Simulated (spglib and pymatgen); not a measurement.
ScGaPd structure problem

Space group Pnma (No. 62); a = 6.5176 Å, b = 4.2539 Å, c = 7.5347 Å, α = 90.00°, β = 90.00°, γ = 90.00°

```json
[
 {"atom": "Sc", "site": "4c", "symmetry": ".m.", "x": "0.0095", "y": "0.2500", "z": "0.7017"},
 {"atom": "Ga", "site": "4c", "symmetry": ".m.", "x": "0.2808", "y": "0.2500", "z": "0.3933"},
 {"atom": "Pd", "site": "4c", "symmetry": ".m.", "x": "0.1750", "y": "0.2500", "z": "0.0674"}
]
```

Q: Which reflections appear in the electron diffraction pattern down [010]?

A: one of each Friedel pair, out to 0.53 1/Å (kinematic intensities, thin crystal, no double diffraction; above 0.5 % of the strongest):

```json
[
 {"hkl": "101", "g (1/Å)": "0.203", "d (Å)": "4.929", "I (%)": "7.6"},
 {"hkl": "1 0 -1", "g (1/Å)": "0.203", "d (Å)": "4.929", "I (%)": "7.6"},
 {"hkl": "002", "g (1/Å)": "0.265", "d (Å)": "3.767", "I (%)": "2.6"},
 {"hkl": "200", "g (1/Å)": "0.307", "d (Å)": "3.259", "I (%)": "23"},
 {"hkl": "202", "g (1/Å)": "0.406", "d (Å)": "2.465", "I (%)": "77"},
 {"hkl": "2 0 -2", "g (1/Å)": "0.406", "d (Å)": "2.465", "I (%)": "77"},
 {"hkl": "103", "g (1/Å)": "0.427", "d (Å)": "2.344", "I (%)": "22"},
 {"hkl": "1 0 -3", "g (1/Å)": "0.427", "d (Å)": "2.344", "I (%)": "22"},
 {"hkl": "301", "g (1/Å)": "0.479", "d (Å)": "2.087", "I (%)": "100"},
 {"hkl": "3 0 -1", "g (1/Å)": "0.479", "d (Å)": "2.087", "I (%)": "100"},
 {"hkl": "203", "g (1/Å)": "0.503", "d (Å)": "1.989", "I (%)": "17"},
 {"hkl": "2 0 -3", "g (1/Å)": "0.503", "d (Å)": "1.989", "I (%)": "17"},
 {"hkl": "004", "g (1/Å)": "0.531", "d (Å)": "1.884", "I (%)": "11"},
 {"hkl": "302", "g (1/Å)": "0.531", "d (Å)": "1.882", "I (%)": "11"},
 {"hkl": "3 0 -2", "g (1/Å)": "0.531", "d (Å)": "1.882", "I (%)": "11"}
]
```

Structure: Materials Project mp-1095544, relaxed with DFT. Analysis: spglib and pymatgen, 0.01 Å.
